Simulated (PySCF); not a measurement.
Tautomers of Oc1ccccn1. Gas-phase values, no solvent. One relaxed conformer stands for each flexible species; it need not be the lowest. Strings in code marks are SMILES.

The HOMO from two functionals at the same geometries (PBE0-D4/def2-SVP), both in PySCF: PBE-D3(BJ)/def2-TZVP and PBE0-D4/def2-TZVP. 

```json
[
 {"species": "`Oc1ccccn1` (H–O–C–N torsion 0°)", "PBE-D3(BJ)/def2-TZVP (eV)": "-5.86", "PBE0-D4/def2-TZVP (eV)": "-6.90"},
 {"species": "`C1CC(N=CC=1)=O`", "PBE-D3(BJ)/def2-TZVP (eV)": "-5.76", "PBE0-D4/def2-TZVP (eV)": "-7.25"},
 {"species": "`O=c1cccc[nH]1`", "PBE-D3(BJ)/def2-TZVP (eV)": "-5.47", "PBE0-D4/def2-TZVP (eV)": "-6.46"}
]
```

Over these rows, drawn at random from the members with no instability flagged (it was tested for open shells, ions and some series alone), PBE minus PBE0-D4: mean +1.18 eV, from +1.00 eV to +1.50 eV.
